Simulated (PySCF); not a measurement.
Isomers of C3H8O. Isolated molecules, 0 K electronic values unless said otherwise. One relaxed conformer stands for each flexible species; it need not be the lowest. Strings in code marks are SMILES.

Calculation: PBE-D3(BJ)/def2-TZVP // PBE0-D3(BJ)/def2-TZVP (PySCF). Excitations are Tamm–Dancoff values on a coarser integration grid. The basis has no diffuse functions, so Rydberg states are missing or too high.

| species | S1–T1 gap (TDA) (eV) | HOMO–LUMO gap (eV) | S1 oscillator strength |
|---|---|---|---|
| `COCC` (C–C–O–C torsion 72°) | 0.17 | (withheld) | (withheld) |
| `CCCO` (C–C–C–O torsion -180°, C–C–O–H torsion 180°) | 0.31 | 6.39 | 0.001 |
| `CC(C)O` (C–C–O–H torsion 53°) | 0.25 | 6.24 | 0.010 |

Some entries are withheld; supply them.


- `COCC` (C–C–O–C torsion 72°), HOMO–LUMO gap (eV): 6.30
- `COCC` (C–C–O–C torsion 72°), S1 oscillator strength: 0.020
